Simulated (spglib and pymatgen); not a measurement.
```
CELL_PARAMETERS angstrom
      5.03164     0.00000     0.00000
      0.00000     5.59965     0.00000
      0.00000     0.00000     6.93885
ATOMIC_POSITIONS crystal
  B  0.65313 0.90710 0.29188
  B  0.34687 0.09290 0.70812
  B  0.34687 0.09290 0.29188
  B  0.65313 0.90710 0.70812
  B  0.15313 0.59290 0.20812
  B  0.84687 0.40710 0.79188
  B  0.84687 0.40710 0.20812
  B  0.15313 0.59290 0.79188
  B  0.14799 0.77096 0.00000
  B  0.85201 0.22904 0.00000
  B  0.64799 0.72904 0.50000
  B  0.35201 0.27096 0.50000
  B  0.83580 0.99229 0.50000
  B  0.16420 0.00771 0.50000
  B  0.33580 0.50771 0.00000
  B  0.66420 0.49229 0.00000
  B  0.33933 0.78075 0.37467
  B  0.66067 0.21925 0.62533
  B  0.66067 0.21925 0.37467
  B  0.33933 0.78075 0.62533
  B  0.83933 0.71925 0.12533
  B  0.16067 0.28075 0.87467
  B  0.16067 0.28075 0.12533
  B  0.83933 0.71925 0.87467
  B  0.16993 0.51953 0.50000
  B  0.83007 0.48047 0.50000
  B  0.66993 0.98047 0.00000
  B  0.33007 0.01953 0.00000
```

Question: Give it as an XYZ file.

Answer: 
```xyz
28
Lattice="5.0316 0.0000 0.0000 0.0000 5.5996 0.0000 0.0000 0.0000 6.9389" Properties=species:S:1:pos:R:3 pbc="T T T"
B      3.2863     5.0794     2.0253
B      1.7453     0.5202     4.9135
B      1.7453     0.5202     2.0253
B      3.2863     5.0794     4.9135
B      0.7705     3.3200     1.4441
B      4.2611     2.2796     5.4947
B      4.2611     2.2796     1.4441
B      0.7705     3.3200     5.4947
B      0.7446     4.3171     0.0000
B      4.2870     1.2825     0.0000
B      3.2605     4.0824     3.4694
B      1.7712     1.5173     3.4694
B      4.2054     5.5565     3.4694
B      0.8262     0.0432     3.4694
B      1.6896     2.8430     0.0000
B      3.3420     2.7567     0.0000
B      1.7074     4.3719     2.5998
B      3.3243     1.2277     4.3391
B      3.3243     1.2277     2.5998
B      1.7074     4.3719     4.3391
B      4.2232     4.0275     0.8696
B      0.8084     1.5721     6.0692
B      0.8084     1.5721     0.8696
B      4.2232     4.0275     6.0692
B      0.8550     2.9092     3.4694
B      4.1766     2.6905     3.4694
B      3.3708     5.4903     0.0000
B      1.6608     0.1094     0.0000
```

Structure: Materials Project mp-1193675, relaxed with DFT. (spglib and pymatgen; tolerance 0.01 Å.)
